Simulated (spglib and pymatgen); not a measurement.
```
RbHg5Cl11
1.0
    5.89804    -7.15408     0.00000
    5.89804     7.15408     0.00000
   -3.16071     0.00000     5.81847
Rb Hg Cl
1 5 11
Direct
  0.00000   0.00000   0.00000
  0.01657   0.35217   0.68480
  0.98343   0.64783   0.31520
  0.64783   0.98343   0.31520
  0.35217   0.01657   0.68480
  0.50000   0.50000   0.00000
  0.65019   0.65019   0.38829
  0.34981   0.34981   0.61171
  0.14029   0.70249   0.69803
  0.85971   0.29751   0.30197
  0.29751   0.85971   0.30197
  0.70249   0.14029   0.69803
  0.00000   0.00000   0.50000
  0.83118   0.58242   0.92873
  0.16882   0.41758   0.07127
  0.41758   0.16882   0.07127
  0.58242   0.83118   0.92873
```

Compute the reciprocal basis b1, b2, b3 (a_i·b_j = 2π δ_ij).

rows in 1/Å:
```
 0.5326  -0.4391   0.2893
 0.5326   0.4391   0.2893
 0.0000   0.0000   1.0799
```

Zone volume 0.5052 Å⁻³.

Reduce the Γ-centred 6×6×8 Monkhorst–Pack mesh by symmetry and time reversal: how many points are left?

89 of 288.

Structure: Materials Project mp-1209214, relaxed with DFT. (spglib and pymatgen; tolerance 0.01 Å.)
